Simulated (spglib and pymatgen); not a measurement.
Ho2Mn2O7: one structure

```
CELL_PARAMETERS angstrom
      0.00000     4.93247     4.93247
      4.93247     0.00000     4.93247
      4.93247     4.93247     0.00000
ATOMIC_POSITIONS crystal
  Ho 0.62500 0.62500 0.62500
  Ho 0.12500 0.62500 0.62500
  Ho 0.62500 0.62500 0.12500
  Ho 0.62500 0.12500 0.62500
  Mn 0.12500 0.62500 0.12500
  Mn 0.12500 0.12500 0.12500
  Mn 0.62500 0.12500 0.12500
  Mn 0.12500 0.12500 0.62500
  O  0.75000 0.75000 0.75000
  O  0.50000 0.50000 0.50000
  O  0.20356 0.79644 0.79644
  O  0.04644 0.45356 0.04644
  O  0.79644 0.20356 0.20356
  O  0.45356 0.04644 0.45356
  O  0.79644 0.20356 0.79644
  O  0.04644 0.04644 0.45356
  O  0.20356 0.79644 0.20356
  O  0.45356 0.45356 0.04644
  O  0.79644 0.79644 0.20356
  O  0.45356 0.04644 0.04644
  O  0.20356 0.20356 0.79644
  O  0.04644 0.45356 0.45356
```

Compute the reciprocal basis b1, b2, b3 (a_i·b_j = 2π δ_ij).

rows in 1/Å:
```
-0.6369   0.6369   0.6369
 0.6369  -0.6369   0.6369
 0.6369   0.6369  -0.6369
```

Zone volume 1.034 Å⁻³.

Reduce the Γ-centred 6×6×6 Monkhorst–Pack mesh by symmetry and time reversal: how many points are left?

16 of 216.

Give a standard band path and its points in this reciprocal basis.

This is not unique; one that fits is the path of Hinuma et al. (seekpath, lattice type cF2): Γ–X, X–U, K–Γ, Γ–L, L–W, W–X.

```tsv
point	k1	k2	k3
Γ	0.0000	0.0000	0.0000
X	0.5000	0.0000	0.5000
U	0.6250	0.2500	0.6250
K	0.3750	0.3750	0.7500
L	0.5000	0.5000	0.5000
W	0.5000	0.2500	0.7500
```

Structure: Materials Project mp-754918, relaxed with DFT. Analysis: spglib and pymatgen, 0.01 Å.
